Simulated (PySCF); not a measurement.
Gas-phase reaction: 4 GeH4 + 2 GeCl3 = GeHCl + 5 GeH3Cl

Computed with PySCF (xtb for GFN2) and rigid-rotor harmonic-oscillator thermochemistry at 1 bar. † marks an energy on the PBE0/def2-TZVP geometry and frequencies; other levels use their own. CCSD(T) freezes the core. 6-31G* has spherical d functions here. Open shells (unrestricted): GeCl3 (multiplicity 2); the rest are closed-shell singlets. GFN2 has no spin-polarisation term. B3LYP is the form with VWN-RPA correlation. Ge: all electrons, no relativistic terms. GeCl3, GeHCl: computed as isolated molecules; such fragments, hydroxides, amides, oligomers or adducts are transient or little studied in the gas. CCSD(T) isn't extrapolated to the basis-set limit. The harmonic model lacks anharmonicity and excited electronic states, which grow with temperature; levels with a mode under 35 cm⁻¹ are left out.

ΔH° and ΔS° at 298 K: B3LYP/6-31G* -95 kJ, 39 J/K; B3LYP/def2-TZVP† -98 kJ, 42 J/K; BLYP/def2-TZVP† -82 kJ, 42 J/K; CCSD(T)/def2-SVP† -95 kJ, 42 J/K; GFN2-xTB -150 kJ, 27 J/K.

Task: With the heat capacities included, give log10 K (1 bar) at 500, 600, 800, 1000, 1600 K from B3LYP/6-31G*, B3LYP/def2-TZVP†, BLYP/def2-TZVP†, CCSD(T)/def2-SVP†, GFN2-xTB.

Result: 
```tsv
T (K)	B3LYP/6-31G*	B3LYP/def2-TZVP†	BLYP/def2-TZVP†	CCSD(T)/def2-SVP†	GFN2-xTB
500	12.0	12.4	10.8	12.1	17.0
600	10.3	10.7	9.3	10.4	14.4
800	8.2	8.5	7.5	8.3	11.2
1000	6.9	7.2	6.4	7.1	9.2
1600	5.0	5.2	4.7	5.1	6.4
```
